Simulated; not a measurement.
**Quick settings and what they miss: Mg2Sc (P1, 6 atoms in the cell)**

Self-consistent single point.

```yaml
crystal:
  lattice:
    - [5.99720, -1.58261, 0.00000]
    - [5.99720, 1.58261, 0.00000]
    - [-2.00087, 0.00000, 7.33795]
  atoms:
    - { symbol: Mg, position: [0.79490, 0.81091, 0.86087] }
    - { symbol: Mg, position: [0.19854, 0.19174, 0.13873] }
    - { symbol: Mg, position: [0.14305, 0.13508, 0.52858] }
    - { symbol: Mg, position: [0.84753, 0.86743, 0.47138] }
    - { symbol: Sc, position: [0.53323, 0.52572, 0.80730] }
    - { symbol: Sc, position: [0.48276, 0.46912, 0.19314] }
```

Method: PBEsol, harder PAW files (source: dft) made with PBE (plane waves).

Base settings: basis.ecutwfc = 620 eV; kpoints.mp_grid.grid = 7 7 3; hamiltonian.xc = pbesol; hamiltonian.pseudopotentials = {kind: paw, source: dft}; scf.occupations.method = cold; scf.occupations.width = 0.1 eV.

Tight run (finer mesh or higher cutoff; not a proven limit): basis.ecutwfc: 620 eV → 870 eV; kpoints.mp_grid.grid: 7 7 3 → 10 10 5; scf.convergence.dr2_threshold: default (1e-07 eV) → 1e-09 eV. It gave Fermi level (on the code's own zero) 6.80 eV; pressure -0.86 GPa; largest force (vector length) 0.313 eV/Å.

Quick runs, as changes from the base:
- A: the base itself
- B: basis.ecutwfc: 620 eV → 310 eV; kpoints.mp_grid.grid: 7 7 3 → 4 4 4; scf.convergence.dr2_threshold: default (1e-07 eV) → 0.001 eV
- C: basis.ecutwfc: 620 eV → 495 eV; kpoints.mp_grid.grid: 7 7 3 → 2 2 2
- D: basis.ecutwfc: 620 eV → 370 eV; kpoints.mp_grid.grid: 7 7 3 → 6 6 6; scf.convergence.dr2_threshold: default (1e-07 eV) → 0.001 eV
- E: kpoints.mp_grid.grid: 7 7 3 → 4 4 4; scf.occupations.method: cold → fermi_dirac; scf.occupations.width: 0.1 eV → 0.136 eV; scf.convergence.dr2_threshold: default (1e-07 eV) → 0.0001 eV
- F: basis.ecutwfc: 620 eV → 370 eV; kpoints.mp_grid.grid: 7 7 3 → 1 1 1; kpoints.mp_grid.shift: default → 0.5 0.5 0.5

Energies are extrapolated to zero smearing width, which holds to low order in the width alone.

The count of work is k-points × plane waves × bands × iterations; it is no time. 

Pressures in the table are the program's without its Pulay estimate, at a fixed set of plane waves; the tight run's value above holds the estimate.

The starting cell comes from a database of computed structures (which also holds hypothetical and non-ambient phases and stackings), without a prior relaxation at this level. Its atoms were displaced at random from the sites of space group no. 12.

```csv
run,energy less tight (meV/atom),pressure less tight (GPa),largest miss in a force vector (eV/Å),count of work / tight
A,-3.5,-0.01,0.039,0.16
B,3269.7,-127.42,0.107,0.015
C,2.3,-1.44,0.233,0.012
D,634.2,-29.99,0.035,0.061
E,-17.0,0.06,0.038,0.053
F,-1004.8,-35.31,0.587,0.00097
```

Among the runs at the tight run's level, the energy misses run from 2.3 to 3269.7 meV/atom.

Keys are those of the program.
